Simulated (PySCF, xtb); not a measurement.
Constitutional and geometric isomers with formula H5BSi2. All species are isolated molecules in the gas phase. One relaxed conformer stands for each flexible species; it need not be the lowest. Strings in code marks are SMILES.

Quantity: electronic energy of isomers of H5BSi2 relative to `B[SiH]=[SiH2]`, in kcal/mol.

Level 1: BP86/6-31G* // PBE-D3(BJ)/def2-TZVP (PySCF)
Level 2: M06-2X/6-31G* // PBE-D3(BJ)/def2-TZVP (PySCF)
Level 3: PBE/6-31G* // PBE-D3(BJ)/def2-TZVP (PySCF)
Level 4: GFN2-xTB (xtb)

```csv
species,level 2,level 3,level 4
`[SiH2]=B[SiH3]`,22.8,23.7,17.0
```

Question: What does level 1 give for each?

Answer: 
- `[SiH2]=B[SiH3]`: 22.9
